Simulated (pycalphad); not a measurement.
**Phase fractions of Zr-3.152Sn (wt.%)**

All values are pycalphad results on the COST 507 light-alloy database (1999) (1 atm), not direct measurements. These are 1990s assessments: newer ones move some temperatures and phases. Phase fractions are per mole of atoms.

| T (°C) | bcc | hcp | SNZR4 |
|---|---|---|---|
| 952 | 1.000 | - | - |
| 877 | - | 1.000 | - |
| 752 | - | 0.977 | 0.023 |
| 677 | - | 0.932 | 0.068 |
| 602 | - | 0.905 | 0.095 |
| 527 | - | [?] | [?] |
| 452 | - | [?] | [?] |
| 377 | - | 0.879 | 0.121 |
| 302 | - | 0.878 | 0.122 |
| 227 | - | 0.878 | 0.122 |

**Question.** Complete the blanks.

**Answer.** 
- 527, hcp: 0.890
- 527, SNZR4: 0.110
- 452, hcp: 0.883
- 452, SNZR4: 0.117

Database names, with the compositions (at.%) that they take in these runs: SNZR4: Zr 80 Sn 20.
